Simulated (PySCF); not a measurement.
Gas-phase reaction: BBr₃ + 4 H → 3 HBr + BH

Energies from PySCF, thermal terms from the rigid-rotor harmonic-oscillator model, ideal gas at 1 bar. † marks an energy on the PBE0/def2-TZVP geometry and frequencies; other levels use their own. MP2 and CCSD(T) freeze the core. 6-31G* has spherical d functions here. Open shells (unrestricted): H (multiplicity 2); the rest are closed-shell singlets. B3LYP is the form with VWN-RPA correlation. Br: all electrons, no relativistic terms. MP2 isn't extrapolated to the basis-set limit. CCSD(T) isn't extrapolated to the basis-set limit.

```csv
level,"ΔH°(298 K), kJ"
B3LYP/6-31G*,-307
CCSD(T)/def2-SVP†,-303
CCSD(T)/def2-TZVPP†,?
M06-2X/def2-TZVP†,-295
MP2/def2-SVP†,-200
MP2/def2-TZVPP†,?
PBE/def2-SVP,-223
PBE0/def2-QZVP†,-269
LDA/def2-TZVP†,?
ωB97X-V/def2-TZVP†,?
```

What belongs in the gaps?


- CCSD(T)/def2-TZVPP†, ΔH°(298 K), kJ: -338
- MP2/def2-TZVPP†, ΔH°(298 K), kJ: -237
- LDA/def2-TZVP†, ΔH°(298 K), kJ: -272
- ωB97X-V/def2-TZVP†, ΔH°(298 K), kJ: -304
